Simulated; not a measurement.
A user runs the unnamed code on a (100) slab of SrZrSe3 (parent structure as set up here; 10 atoms in the cell) and asks whether the run is sound. The aim is a self-consistent single point with DFT, PBE, plane waves, default PAW files.

Cell that was meant: a = 5.1656 Å, b = 5.1656 Å, c = 19.6279 Å, α = 90.00°, β = 90.00°, γ = 90.00°.

Part of the input:

Input for the unnamed code:
```yaml
  lattice:
    - [5.165627, 0.000000, 0.000000]
    - [0.000000, 5.165627, 0.000000]
    - [0.000000, 0.000000, 10.127912]
  atoms:
    - { symbol: Sr, position: [0.000000, 0.000000, 0.374482] }
    - { symbol: Sr, position: [0.000000, 0.000000, 0.876579] }
    - { symbol: Zr, position: [0.500000, 0.500000, 0.123421] }
    - { symbol: Zr, position: [0.500000, 0.500000, 0.625530] }
    - { symbol: Se, position: [0.500000, 0.500000, 0.374482] }
    - { symbol: Se, position: [0.500000, 0.000000, 0.123421] }
    - { symbol: Se, position: [0.000000, 0.500000, 0.123421] }
    - { symbol: Se, position: [0.500000, 0.500000, 0.876579] }
    - { symbol: Se, position: [0.500000, 0.000000, 0.625530] }
    - { symbol: Se, position: [0.000000, 0.500000, 0.625530] }
basis:
  ecutwfc: 420.0
kpoints:
```

Output, abridged:

```
WARN dft: RAYON_NUM_THREADS=1 ignored (pool sized by the plan → 1); use --threads N
Pseudopotentials: kind: paw
   [... lines left out ...]
Bands: 84, of which v1, the nominal top of the filled ones, is band 70 counted from 1 (69 counted from 0)
Symmetry: 8 space group operations
Space group: P4mm (ITA 99), of the structure as read, at distance tolerance 6.5e-5 Å
k-points: 6 of 16
Initial density: superposition of atomic densities (neutral atoms: chi_scale 0, normalization atom), corrected by the library's trained network
Initial wavefunctions: pseudopotential atomic-orbital guess
Eigensolver: davidson
Functional: x = pbe(κ = 0.804, μ = 0.2195149727645171), c = pbe(β = 0.06672455060314922)
SCF iter   1: F=—  HF=-48284.079471 eV  |F-HF|=—  |Δ(HF+E_count)|=         —  Δρ=2.61e-3  dr2=1.17e-2  ethr=1.77e-3  ⟨swp⟩=10.3  Hψ=2193  notcnv=0  defer=1
all-band conjugate gradients solve this SCF's bands
preconditioner: auto → LDOS
SCF iter   2: F=—  HF=-48284.086085 eV  |F-HF|=—  |Δ(HF+E_count)|=   6.61e-3  S|Δr|=    0.00e0  Δρ=9.49e-4  dr2=5.30e-3  ethr=8.34e-6  ⟨swp⟩=2.3  Hψ=1027  notcnv=0  defer=2
   [... lines left out ...]
SCF iter   7: F=—  HF=-48284.084962 eV  |F-HF|=—  |Δ(HF+E_count)|=   4.77e-6  S|Δr|=    0.00e0  Δρ=1.54e-5  dr2=1.54e-6  ethr=1.43e-8  ⟨swp⟩=2.0  Hψ=607  notcnv=0  defer=2
SCF iter   8: F=—  HF=-48284.084962 eV  |F-HF|=—  |Δ(HF+E_count)|=   1.93e-7  S|Δr|=    0.00e0  Δρ=5.85e-6  dr2=2.11e-7  ethr=1.10e-9  ⟨swp⟩=2.0  Hψ=875  notcnv=0  defer=2
SCF iter   9: F=-48284.084962 eV  HF=-48284.084962 eV  |F-HF|=3.49e-8  |Δ(HF+E_count)|=   3.50e-8  S|Δr|=    0.00e0  Δρ=2.33e-6  dr2=4.19e-8  ethr=7.14e-11  ⟨swp⟩=9.3  Hψ=2119  notcnv=0
SCF 1 converged in 9 iterations: F = -48284.084962 eV  dr2 = 4.19e-8
Stability not checked (fill_not_monotonic)
Free energy (F): -48284.084962 eV
Internal energy: -48284.069512 eV  (E = F + TS)
E sigma→0 (E₀):  -48284.079812 eV
Entropy (-TS):   -0.015450 eV (-1.545 meV/atom)
Fermi energy:    9.025272 eV
--- Forces (eV/Å), atoms counted from 1 ---
  atom   1  Sr    -0.00000000     0.00000000     0.00335473
  atom   2  Sr     0.00000000     0.00000000     0.00765466
  atom   3  Zr    -0.00000000     0.00000000     0.24664630
   [... lines left out ...]
  atom  10  Se     0.00000000     0.00000000     0.02679817
--- Stress (GPa, compression-positive) ---
        3.928215       0.000000      -0.000000
        0.000000       3.928215       0.000000
       -0.000000       0.000000       6.413115
  P = ⅓ Tr σ = 4.7565 GPa (47.565 kbar)
  The stress holds the Pulay correction. Without it, at fixed plane waves, as pw.x and ABINIT print it: P = 4.7424 GPa
```

Task: Is anything amiss in this input, and did it matter?

Result: The run is not sound. The fault is too little vacuum between periodic images. Layers that are a few Å apart interact, so the cell no longer models an isolated surface or sheet. To fix it, widen the vacuum. The run converged in 9 iterations without an error; against the sound input the free energy goes down by 98.0 meV/atom and the largest force goes from 2.214 to 0.410 eV/Å.

An input that runs soundly differs in these lines (not the only fix; some lines may just follow from the change or write a value another way):
```diff
-    - [0.000000, 0.000000, 10.127912]
+    - [0.000000, 0.000000, 19.627900]
-    - { symbol: Sr, position: [0.000000, 0.000000, 0.374482] }
-    - { symbol: Sr, position: [0.000000, 0.000000, 0.876579] }
-    - { symbol: Zr, position: [0.500000, 0.500000, 0.123421] }
-    - { symbol: Zr, position: [0.500000, 0.500000, 0.625530] }
-    - { symbol: Se, position: [0.500000, 0.500000, 0.374482] }
-    - { symbol: Se, position: [0.500000, 0.000000, 0.123421] }
-    - { symbol: Se, position: [0.000000, 0.500000, 0.123421] }
-    - { symbol: Se, position: [0.500000, 0.500000, 0.876579] }
-    - { symbol: Se, position: [0.500000, 0.000000, 0.625530] }
-    - { symbol: Se, position: [0.000000, 0.500000, 0.625530] }
+    - { symbol: Sr, position: [0.000000, 0.000000, 0.435233] }
+    - { symbol: Sr, position: [0.000000, 0.000000, 0.694313] }
+    - { symbol: Zr, position: [0.500000, 0.500000, 0.305687] }
+    - { symbol: Zr, position: [0.500000, 0.500000, 0.564773] }
+    - { symbol: Se, position: [0.500000, 0.500000, 0.435233] }
+    - { symbol: Se, position: [0.500000, 0.000000, 0.305687] }
+    - { symbol: Se, position: [0.000000, 0.500000, 0.305687] }
+    - { symbol: Se, position: [0.500000, 0.500000, 0.694313] }
+    - { symbol: Se, position: [0.500000, 0.000000, 0.564773] }
+    - { symbol: Se, position: [0.000000, 0.500000, 0.564773] }
```

With that input, the run converged in 9 iterations: free energy E − TS (on the zero of these files) -48283.1047 eV; Fermi level (on the code's own zero) 3.13 eV; pressure averaged over the cell with its vacuum 0.71 GPa; largest force (vector length) 2.214 eV/Å (DFT, PBE, plane waves, default PAW files).

On the sound input: the starting cell was generated: these elements placed on a structure prototype, without a prior relaxation; it need not be a known phase or ordering of this composition. The slab is cut from that crystal, and its faces are unrelaxed. Its lattice was rescaled in the plane by a random factor within 2.5 % of one. Spin polarisation is off, though cut faces can carry moments; the slab shows no gap. The two faces of this cut differ, and no dipole correction was used. Forces in this geometry exceed 1 eV/Å.
